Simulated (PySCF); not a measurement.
Diethyl selenide, SMILES CC[Se]CC, GFN2-xTB optimised geometry.

```
15

C      1.39    -2.17     0.32
C      0.84    -0.79     0.00
Se    -1.14    -0.79     0.00
C     -1.41     1.16     0.00
C     -1.01     1.83    -1.30
H      1.05    -2.50     1.30
H      1.04    -2.89    -0.42
H      2.47    -2.15     0.31
H      1.15    -0.06     0.75
H      1.17    -0.46    -0.99
H     -0.84     1.56     0.85
H     -2.47     1.30     0.20
H     -1.56     1.40    -2.14
H      0.06     1.71    -1.49
H     -1.23     2.89    -1.25
```

Density from PySCF with B3LYP/def2-TZVP at that geometry.

Minimum of the electron density along straight lines between bonded atoms, close to the bond critical point (lines longer than 1.1 times the sum of covalent radii, or with two minima, are not listed):

```tsv
bond	length / Å	ρ at the minimum / e bohr⁻³	∇²ρ there / e bohr⁻⁵	position (fraction from the first atom)
C1–C2	1.516	0.251	-0.63	0.49
C2–Se3	1.980	0.143	-0.14	0.48
Se3–C4	1.974	0.144	-0.15	0.52
C4–C5	1.516	0.252	-0.64	0.51
C1–H6	1.088	0.282	-0.97	0.64
C1–H7	1.089	0.281	-0.97	0.64
C1–H8	1.089	0.280	-0.96	0.64
C2–H9	1.092	0.282	-0.97	0.64
C2–H10	1.091	0.283	-0.98	0.64
C4–H11	1.092	0.282	-0.97	0.64
C4–H12	1.091	0.282	-0.97	0.64
C5–H13	1.088	0.282	-0.97	0.64
C5–H14	1.088	0.281	-0.97	0.64
C5–H15	1.089	0.279	-0.96	0.64
```
